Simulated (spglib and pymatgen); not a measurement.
**Ca(AgGe)$_{2}$ structure problem**

The cell below is in an arbitrary setting: basis, origin, orientation and order of atoms are not standard.

```
Ca(AgGe)2
1.0
    4.32078     0.00000   -10.91285
   -2.16039    -2.16039    16.36928
    0.00000    -4.32078    10.91285
Ag Ca Ge
2 1 2
Direct
  0.89609   0.55025   0.28540
  0.39609   0.55025   0.78540
  0.14609   0.05025   0.53540
  0.53640   0.83087   0.14509
  0.75578   0.26963   0.92571
```

What is the symmetry of this crystal? Give space group, standard cell and sites.

Tetragonal, point group 4/mmm, Pearson symbol tI10; the primitive cell holds 5 atoms. Sites, in one of the equivalent choices of origin:

Space group I4/mmm (No. 139); a = b = 4.3208 Å, c = 10.9129 Å, α = β = γ = 90.00°

```tsv
atom	site	symmetry	x	y	z
Ca	2a	4/mmm	0.0000	0.0000	0.0000
Ag	4d	-4m2	0.0000	0.5000	0.2500
Ge	4e	4mm	0.0000	0.0000	0.3903
```

Coordinates from mp-7878 of the Materials Project (computed, not measured). (spglib and pymatgen; tolerance 0.01 Å.)
